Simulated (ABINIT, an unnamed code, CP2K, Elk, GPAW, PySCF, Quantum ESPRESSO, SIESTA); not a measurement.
# One structure in several programs: BAs (P1, 2 atoms in the cell)

Self-consistent single point.

```yaml
crystal:
  lattice:
    - [0.00000, 2.40963, 2.40963]
    - [2.40963, 0.00000, 2.40963]
    - [2.40963, 2.40963, 0.00000]
  atoms:
    - { symbol: B, position: [0.25612, 0.24935, 0.24682] }
    - { symbol: As, position: [0.99388, 0.00064, 0.00318] }
```

All programs got the same cell, k-point mesh and kind of occupations (some realise fixed ones as a very narrow smearing) (in the unnamed code's words: kpoints.mp_grid.grid = 9 9 9; scf.occupations.method = fixed); potentials, basis and cutoffs are each program's usual ones.

| code | model | pressure (GPa) | largest force (eV/Å) | gap on the mesh (eV) | k-points | cutoff |
|---|---|---|---|---|---|---|
| CP2K | PBE, GPW, DZVP-MOLOPT-SR-GTH basis, GTH-PBE potentials (GTH_POTENTIALS) | 0.25 | 0.597 | 1.115 | 365 | grid 400 Ry |
| Elk | PBE, all-electron FP-LAPW, Elk's shipped species files, default APW+lo basis | – | – | 1.066 | 729 | default |
| ABINIT | PBE, PAW (JTH v2.0 PBE PAW) | -0.74 | 0.579 | 1.060 | 365 | 20 Ha |
| Quantum ESPRESSO | PBE, GBRV 1.5 ultrasoft (PBE) pseudopotentials | 0.11 | 0.591 | 1.057 | 365 | 40 Ry |
| SIESTA | GGA PBE, numerical atomic orbitals TZP, PseudoDojo PBE standard norm-conserving potentials (rewritten from UPF to PSML) | 0.85 | 0.597 | 1.279 | 365 | grid 400 Ry |
| GPAW | PBE, GPAW PAW datasets PBE (gpaw-data 1.0.1) | – | 0.592 | 1.057 | 365 | 900 eV |
| PySCF | PBE, Gaussian basis gth-dzvp-molopt-sr, GTH pseudopotentials gth-pbe, FFT density fitting with multigrid | – | – | 1.115 | 729 | grid 60 Ha |
| unnamed code | PBE, PAW files | -0.81 | 0.579 | 1.062 | 365 | default |

A dash marks a value that a program does not give, or that is left out as unsure.

Gaps are read on the mesh.

The spread over the programs that give each value: pressure within 1.66 GPa; largest force within 0.018 eV/Å; gap on the mesh within 0.222 eV.

The starting cell comes from a database of computed structures (which also holds hypothetical and non-ambient phases and stackings), without a prior relaxation at this level. Its atoms were displaced at random from the sites of space group no. 216.

Problem. Why do the programs differ, and what cannot be compared?

Solution. Differences of this kind can come from the potentials, where these differ, and from what each basis and cutoff leave unconverged. The valence holds different numbers of electrons (CP2K 8, ABINIT 18, Quantum ESPRESSO 8, SIESTA 18, GPAW 8, PySCF 8, the unnamed code 18). The zero of total energies and Fermi levels follows the potentials and each program's conventions, so they are not compared here. CP2K, SIESTA and PySCF use small atom-centred bases, whose incompleteness enters pressures, forces and empty levels differently from a plane-wave cutoff. Elk treats all electrons, but the usual bases taken here (sphere radii, linearisation, local orbitals, empty states) were not tested for convergence, so the values are no reference for the others. The unnamed code's pressure is given at a fixed set of plane waves, as the other plane-wave codes print theirs; with its correction for the finite basis it is -0.73 GPa. The pressure of GPAW is left out: its cutoff lies under the one at which its stress was checked. The programs reduce the same mesh by symmetry to different extents, which changes the work and not the result. In the pressure, SIESTA (by 1.59) lies more than 1 GPa from the median of the plane-wave programs. In the gap, SIESTA (by 0.221) lies more than 0.12 eV from the median of the plane-wave programs.

Left out of this page: FLEUR (unsound by tests on forces, stress, charge or solver warnings).

Keys are those of the unnamed code.
